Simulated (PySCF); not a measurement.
Pb(I)(NH2) (H₂INPb), SMILES [NH2][Pb][I] (connectivity only; charge and spin as stated), neutral, multiplicity 1.

The structure is a stationary point at PBE-D3(BJ)/def2-SVP. The def2 effective core potentials stand for the cores of I, Pb; spin–orbit coupling is left out. The values are those of a single conformer.

The numbers are results of C-PCM-B3LYP/def2-SVP run with PySCF, not measurements.

The values are the electrostatic part of the solvation free energy, E(continuum) − E(gas) at the gas-phase geometry, in a cavity of scaled van der Waals radii (PySCF's table); cavitation and dispersion terms are not included. A continuum can't describe solvent molecules that bind to the metal. In vacuum the orbital gap is 4.04 eV. The dipole moment in vacuum is 4.13 D.

Computed values in water (ε = 78.36), 1-octanol (ε = 9.86), methanol (ε = 32.61):
| solvent | ε | ΔG(elec) (kcal/mol) | dipole (D) | gap (eV) |
|---|---|---|---|---|
| water | 78.36 | -7.2 | 6.29 | 4.44 |
| 1-octanol | 9.86 | -6.4 | 6.02 | 4.40 |
| methanol | 32.61 | -7.1 | 6.24 | 4.43 |
